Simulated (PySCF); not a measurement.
Gas-phase reaction: GeI2 + 2 HI → GeI4 + H2

Method: PySCF energies plus ideal-gas RRHO corrections (1 bar). † marks an energy on the PBE0/def2-TZVP geometry and frequencies; other levels use their own. MP2 and CCSD(T) freeze the core. All species are closed-shell singlets. I: scalar-relativistic def2 core potential, no spin-orbit coupling. Ge: all electrons, no relativistic terms. MP2 isn't extrapolated to the basis-set limit. CCSD(T) isn't extrapolated to the basis-set limit.

| level | ΔH°(298 K), kJ |
|---|---|
| BLYP/def2-TZVP† | -108 |
| CCSD(T)/def2-SVP† | -155 |
| HF/def2-TZVP† | -147 |
| M06-2X/def2-TZVP† | … |
| MP2/def2-SVP† | -194 |
| MP2/def2-TZVPP† | -226 |
| PBE0/def2-QZVP† | … |
| PBE0/def2-SVP† | -161 |
| PBE0/def2-TZVP | -171 |
| r2SCAN/def2-TZVP† | … |
| ωB97X-V/def2-TZVP† | … |

### Question
What belongs in the gaps?

### Answer

- M06-2X/def2-TZVP†, ΔH°(298 K), kJ: -201
- PBE0/def2-QZVP†, ΔH°(298 K), kJ: -168
- r2SCAN/def2-TZVP†, ΔH°(298 K), kJ: -184
- ωB97X-V/def2-TZVP†, ΔH°(298 K), kJ: -191
